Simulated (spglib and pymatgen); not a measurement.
CeTeCl in P4/nmm

Space group P4/nmm, origin choice 1 (No. 129); a = b = 4.4920 Å, c = 8.2611 Å, α = β = γ = 90.00°

| atom | site | symmetry | x | y | z |
|---|---|---|---|---|---|
| Ce | 2c | 4mm | 0.5000 | 0.0000 | 0.2415 |
| Te | 2c | 4mm | 0.0000 | 0.5000 | 0.3632 |
| Cl | 2a | -4m2 | 0.0000 | 0.0000 | 0.0000 |

Task: Generate every atomic position in the conventional cell.

Result: 6 atoms, in fractional coordinates:

| atom | x | y | z |
|---|---|---|---|
| Ce | 0.0000 | 0.5000 | 0.7585 |
| Ce | 0.5000 | 0.0000 | 0.2415 |
| Te | 0.0000 | 0.5000 | 0.3632 |
| Te | 0.5000 | 0.0000 | 0.6368 |
| Cl | 0.0000 | 0.0000 | 0.0000 |
| Cl | 0.5000 | 0.5000 | 0.0000 |

The structure is the DFT-relaxed one (GGA, GGA+U or r2SCAN) of Materials Project entry mp-1018667. Worked out with spglib and pymatgen to 0.01 Å.
